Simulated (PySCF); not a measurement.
Gas-phase reaction: InCl3 + 3 H2 = InH3 + 3 HCl

Method: PySCF energies (xtb for GFN2) plus ideal-gas RRHO corrections (1 bar). † marks an energy on the PBE0/def2-TZVP geometry and frequencies; other levels use their own. MP2 freezes the core. All species are closed-shell singlets. B3LYP is the form with VWN-RPA correlation. In: scalar-relativistic def2 core potential, no spin-orbit coupling. InH3: computed as isolated molecules; such fragments, hydroxides, amides, oligomers or adducts are transient or little studied in the gas. MP2 isn't extrapolated to the basis-set limit; its ΔH°(298 K) is 302.3 kJ in def2-SVP and 306.2 kJ in def2-TZVPP. The harmonic model lacks anharmonicity and excited electronic states, which grow with temperature; levels with a mode under 35 cm⁻¹ are left out. Soft modes under 120 cm⁻¹ make the harmonic entropy rough for InCl3.

```json
[
 {"level": "B3LYP/def2-TZVP†", "ΔE electronic, kJ": "283", "ΔH°(298 K), kJ": "285", "ΔS°(298 K), J/K": "57", "ΔG°(1200 K), kJ": "234"},
 {"level": "GFN2-xTB", "ΔE electronic, kJ": "317", "ΔH°(298 K), kJ": "318", "ΔS°(298 K), J/K": "47", "ΔG°(1200 K), kJ": "277"},
 {"level": "M06-2X/def2-TZVP†", "ΔE electronic, kJ": "341", "ΔH°(298 K), kJ": "344", "ΔS°(298 K), J/K": "57", "ΔG°(1200 K), kJ": "293"},
 {"level": "MP2/def2-TZVPP†", "ΔE electronic, kJ": "304", "ΔH°(298 K), kJ": "306", "ΔS°(298 K), J/K": "57", "ΔG°(1200 K), kJ": "255"},
 {"level": "PBE0/def2-QZVP†", "ΔE electronic, kJ": "270", "ΔH°(298 K), kJ": "272", "ΔS°(298 K), J/K": "57", "ΔG°(1200 K), kJ": "221"},
 {"level": "PBE0/def2-SVP†", "ΔE electronic, kJ": "271", "ΔH°(298 K), kJ": "273", "ΔS°(298 K), J/K": "57", "ΔG°(1200 K), kJ": "222"},
 {"level": "PBE0/def2-TZVP", "ΔE electronic, kJ": "280", "ΔH°(298 K), kJ": "282", "ΔS°(298 K), J/K": "57", "ΔG°(1200 K), kJ": "231"},
 {"level": "r2SCAN/def2-TZVP†", "ΔE electronic, kJ": "306", "ΔH°(298 K), kJ": "309", "ΔS°(298 K), J/K": "57", "ΔG°(1200 K), kJ": "257"},
 {"level": "LDA/def2-TZVP†", "ΔE electronic, kJ": "257", "ΔH°(298 K), kJ": "259", "ΔS°(298 K), J/K": "57", "ΔG°(1200 K), kJ": "208"},
 {"level": "ωB97M-V/def2-TZVP†", "ΔE electronic, kJ": "288", "ΔH°(298 K), kJ": "290", "ΔS°(298 K), J/K": "57", "ΔG°(1200 K), kJ": "239"},
 {"level": "ωB97X-V/def2-TZVP†", "ΔE electronic, kJ": "289", "ΔH°(298 K), kJ": "291", "ΔS°(298 K), J/K": "57", "ΔG°(1200 K), kJ": "240"}
]
```
ΔH° is lowest at LDA/def2-TZVP† and highest at M06-2X/def2-TZVP†. No reference value is set beside these.
